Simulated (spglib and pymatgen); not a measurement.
**LiV(CO3)2 in R-3**

Space group R-3, hexagonal axes (No. 148); a = b = 4.693 Å, c = 15.276 Å, α = β = 90.00°, γ = 120.00°

```csv
atom,site,symmetry,x,y,z
Li,3a,-3.,0.0000,0.0000,0.0000
V,3b,-3.,0.0000,0.0000,0.5000
C,6c,3.,0.0000,0.0000,0.2449
O,18f,1,0.0123,0.2821,0.2453
```

All O atoms are moved by 0.15 Å along [001], the rest is kept.

Task: What space group results, and how do the sites split?

Result: Trigonal, point group 3 (order 3, from 6), Pearson symbol hR10. Geometry alone; nothing is said of energy. Sites in one of the equivalent settings:

Space group R3, hexagonal axes (No. 146); a = 4.693 Å, b = 4.693 Å, c = 15.276 Å, α = 90.00°, β = 90.00°, γ = 120.00°

```csv
atom,site,symmetry,x,y,z
Li,3a,3.,0.0000,0.0000,0.0000
V,3a,3.,0.0000,0.0000,0.5000
C,3a,3.,0.0000,0.0000,0.7551
C,3a,3.,0.0000,0.0000,0.2449
O,9b,1,0.0123,0.2821,0.2551
O,9b,1,0.6544,0.0513,0.0979
```

Structure: Materials Project mp-762019, relaxed with DFT. Worked out with spglib and pymatgen to 0.01 Å.
